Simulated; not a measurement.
We look at the energy of configuration A over configuration B. The value is E(A) − E(B).

Cell A: a stack of composition Sc2CO2 on the in-plane vectors of Sc (hcp, P6₃/mmc) (0001), but not a cut of that crystal, 5 atoms, hexagonal cell of 3.32 Å (9.5 Å²), symmetry P3m1, 4.0 Å thick under 16 Å of vacuum, so it may be strained; planes from bottom to top: O | Sc | C | Sc | O, its two faces unlike (dipole correction applied); foreign atoms: two times O bound to 3 Sc at 2.04 Å; C bound to 6 Sc at 2.16–2.48 Å; a model cell; spin state with PBE: run without spin, k-point mesh 16×16×1.
```yaml
crystal:
  lattice:
    - [3.31775, 0.00000, 0.00000]
    - [1.65887, 2.87325, 0.00000]
    - [0.00000, 0.00000, 19.91125]
  atoms:
    - { symbol: O, position: [0.00000, 0.00000, 0.39884] }
    - { symbol: Sc, position: [0.66667, 0.66667, 0.43368] }
    - { symbol: C, position: [0.33333, 0.33333, 0.51270] }
    - { symbol: Sc, position: [0.00000, 0.00000, 0.56312] }
    - { symbol: O, position: [0.33333, 0.33333, 0.59824] }
```

Cell B: a stack of composition Sc2CO2 on the in-plane vectors of Sc (hcp, P6₃/mmc) (0001), but not a cut of that crystal, 5 atoms, hexagonal cell of 3.32 Å (9.5 Å²), symmetry P-3m1, 4.7 Å thick under 15 Å of vacuum, so it may be strained; planes from bottom to top: O | Sc | C | Sc | O; foreign atoms: two times O bound to 3 Sc at 2.04 Å; C bound to 6 Sc at 2.52 Å; a model cell; partly filled levels (a metallic host or states in the gap) with PBE; spin state with PBE: run without spin, k-point mesh 16×16×1.
```yaml
crystal:
  lattice:
    - [3.31775, 0.00000, 0.00000]
    - [1.65887, 2.87325, 0.00000]
    - [0.00000, 0.00000, 19.79896]
  atoms:
    - { symbol: O, position: [0.00000, 0.00000, 0.38152] }
    - { symbol: Sc, position: [0.66667, 0.66667, 0.41712] }
    - { symbol: C, position: [0.33333, 0.33333, 0.50000] }
    - { symbol: Sc, position: [0.00000, 0.00000, 0.58288] }
    - { symbol: O, position: [0.66667, 0.66667, 0.61848] }
```

Plane-wave PAW calculations with the program, its default PAW set, cutoff 420 eV, 500 eV for r2SCAN. The structures are at rest with PBE, within the held lattices; other levels are single points on them. Neutral cells; Fermi-Dirac smearing of at most 0.10 eV in the solids, energies taken to zero width. The lattices are those relaxed with PBE or held as stated, so at other levels the solids can be strained, which adds to the spread. A dispersion term (D3(BJ), or D4 for r2SCAN) was computed beside these levels and is taken off wherever the name lacks it. No zero-point or thermal terms. The structures are the rest points that the relaxations reached, not proven lowest. Values are for these cell sizes. Cell A has symmetry P3m1 and got no random move, so less symmetric positions, which may lie lower, weren't tried. Cell B has symmetry P-3m1 and got no random move, so less symmetric positions, which may lie lower, weren't tried.

Question: Estimate the value that PBE returns for this input.

Answer: -0.53 eV for A less B, so A lies lower.

Question: List the value at the remaining levels and say how far they part.

Answer: 
```csv
Functional,value (eV),less PBE
r2SCAN,-0.67,-0.14
```

The levels span 0.14 eV, from r2SCAN (-0.67) to PBE (-0.53).
